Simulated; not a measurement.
Dissociation curve of SeH (cation, charge +1), lowest singlet found (which spin is the ground state isn't settled by this scan).

RHF/cc-pVTZ; RMP2 = MP2 on RHF/cc-pVTZ, cores with 3d frozen; CASSCF(6,5)/cc-pVTZ; MRCISD+Q = FIC MRCISD+Q on CASSCF(6,5)/cc-pVTZ, cores with 3d frozen run with an electronic-structure code; NEVPT2 = SC NEVPT2 on CASSCF(6,5)/cc-pVTZ, cores with 3d frozen; NEVPT4(SD) = FIC NEVPT4(SD) on CASSCF(6,5)/cc-pVTZ, cores with 3d frozen; RKS-BLYP = restricted BLYP/cc-pVTZ; RKS-B3LYP = unnamed code with restricted B3LYP/cc-pVTZ; RKS-PBE = restricted PBE/cc-pVTZ run with an electronic-structure code; FCI = full CI/cc-pVTZ, cores with 3d frozen run with an electronic-structure code.

All curves are set to zero at 1.49 Å and compared with full CI in the same basis at 1.49, 1.53, 1.58, 1.62, 1.71, 1.81, 1.92, 2.05, 2.20, 2.44, 2.68, 2.99, 3.34, 3.79, 4.36 Å.

### Question
Order the methods by the spread of their error (largest minus smallest) over these points.

### Answer
MRCISD+Q has the smallest spread and RHF the largest. In order (kcal/mol): MRCISD+Q 0.44, NEVPT4(SD) 0.61, NEVPT2 2.60, CASSCF(6,5) 9.65, RKS-BLYP 11.01, RKS-PBE 13.56, RKS-B3LYP 20.68, RMP2 26.16, RHF 55.49.

Errors against full CI at some of the points (kcal/mol):

```
method       1.81 Å  2.20 Å  2.99 Å  3.79 Å  4.36 Å
-----------  ------  ------  ------  ------  ------
MRCISD+Q        0.0     0.1     0.0    -0.2    -0.3
NEVPT4(SD)     -0.1    -0.1    -0.3    -0.6    -0.6
NEVPT2         -0.6    -1.1    -2.0    -2.5    -2.6
CASSCF(6,5)    -1.8    -4.0    -7.9    -9.4    -9.6
RKS-BLYP       -2.5    -4.1    -0.8     5.2     6.9
RKS-PBE        -2.0    -2.6     2.4     9.0    10.9
RKS-B3LYP      -0.5     0.4     8.1    17.1    20.2
RMP2            2.0     5.6    16.4    25.1    26.2
RHF             3.9    11.0    30.4    48.1    55.5
```

The scan ran from 1.08 to 5.12 Å; beyond the distances shown full CI changes its symmetry label. The restricted form behind RHF, RMP2, RKS-BLYP, RKS-B3LYP, RKS-PBE keeps the bonding electrons paired and can't separate into open-shell fragments. The T1 diagnostic of CCSD on the restricted reference of RMP2 exceeds 0.045 at 2.68 to 4.36 Å. Also computed but left out beside FCI, since their determinant holds another spin at the minimum (<S²> over 0.7 above the pure value): UHF, UMP2, UCCSD, UCCSD(T), UKS-BLYP, UKS-B3LYP, UKS-PBE, UKS-B3LYP/6-31G*, UHF/LANL2DZ, UMP2/3-21G, UKS-B3LYP/3-21G.
